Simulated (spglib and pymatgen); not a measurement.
**V2Se2O11: one structure**

Space group C2/c (No. 15); a = 15.4353 Å, b = 5.5593 Å, c = 9.7364 Å, α = 90.00°, β = 111.96°, γ = 90.00°

| atom | site | symmetry | x | y | z |
|---|---|---|---|---|---|
| V | 8f | 1 | 0.1216 | 0.0861 | 0.2921 |
| Se | 8f | 1 | 0.1464 | 0.6292 | 0.0989 |
| O | 4e | 2 | 0.0000 | 0.1086 | 0.2500 |
| O | 8f | 1 | 0.3455 | 0.3860 | 0.0833 |
| O | 8f | 1 | 0.1468 | 0.3686 | 0.4278 |
| O | 8f | 1 | 0.0938 | 0.1168 | 0.6174 |
| O | 8f | 1 | 0.2444 | 0.1478 | 0.2779 |
| O | 8f | 1 | 0.0904 | 0.3970 | 0.1236 |

Problem. Which lines does a powder of this crystal give with Cu Kα radiation (λ = 1.54184 Å)?

Solution. Simulated powder pattern, Cu Kα, λ = 1.54184 Å (kinematic, ideal powder, no thermal factors, no anomalous dispersion; the 30 strongest lines at most, above 1 %, up to 2θ = 90°):

```tsv
2θ (°)	d (Å)	I/Imax (%)	hkl
12.37	7.158	13	(200)
18.55	4.783	43	(-1 1 1)
18.92	4.692	16	(-2 0 2)
20.89	4.253	23	(111)
23.74	3.748	17	(-3 1 1)
24.33	3.658	100	(-1 1 2)
24.88	3.579	86	(400)
27.00	3.302	11	(202)
32.31	2.771	29	(-1 1 3)
32.86	2.726	8.8	(-3 1 3)
33.24	2.695	13	(-5 1 1)
33.74	2.657	21	(021)
34.21	2.621	26	(-5 1 2)
34.70	2.585	21	(-2 2 1)
35.93	2.500	14	(312)
37.01	2.429	7.0	(-2 0 4)
38.37	2.346	8.0	(-4 0 4)
41.41	2.181	7.5	(-1 1 4)+(-4 2 2)
43.70	2.072	7.5	(-6 0 4)
44.26	2.047	8.8	(313)
44.66	2.029	16	(421)
50.95	1.792	7.4	(-6 2 3)
51.04	1.789	7.0	(800)
56.14	1.638	6.7	(-9 1 2)
57.38	1.606	6.6	(-9 1 1)
57.49	1.603	7.2	(-1 3 3)
58.18	1.586	12	(-2 2 5)
61.36	1.511	9.9	(-6 2 5)
66.09	1.414	15	(821)
67.38	1.390	6.8	(040)
```

The structure is the DFT-relaxed one (GGA, GGA+U or r2SCAN) of Materials Project entry mp-972384. Analysis: spglib and pymatgen, 0.01 Å.
